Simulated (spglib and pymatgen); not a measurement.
**RbLiZnS2 structure problem**

This cell was written in a non-standard basis with a shifted origin.

```yaml
crystal:
  lattice:
    - [0.00000, 0.00000, 13.76124]
    - [0.00000, 4.02547, -13.76124]
    - [-2.01274, 6.03820, -6.88062]
  atoms:
    - { symbol: Li, position: [0.62635, 0.00800, 0.77226] }
    - { symbol: Rb, position: [0.37635, 0.50800, 0.77226] }
    - { symbol: S, position: [0.02921, 0.50800, 0.77226] }
    - { symbol: S, position: [0.72349, 0.50800, 0.77226] }
    - { symbol: Zn, position: [0.12635, 0.00800, 0.77226] }
```

### Question
What is the symmetry of this crystal? Give space group, standard cell and sites.

### Answer
Tetragonal, point group -42m, Pearson symbol tI10; the primitive cell holds 5 atoms. Sites, in one of the equivalent choices of origin:

Space group I-4m2 (No. 119); a = b = 4.0255 Å, c = 13.7612 Å, α = β = γ = 90.00°

```
atom  site  symmetry       x       y       z
----  ----  --------  ------  ------  ------
Rb      2a      -4m2  0.0000  0.0000  0.0000
Li      2d      -4m2  0.5000  0.0000  0.2500
Zn      2c      -4m2  0.0000  0.5000  0.2500
S       4e      2mm.  0.0000  0.0000  0.3471
```

Structure: Materials Project mp-1219554, relaxed with DFT. (spglib and pymatgen; tolerance 0.01 Å.)
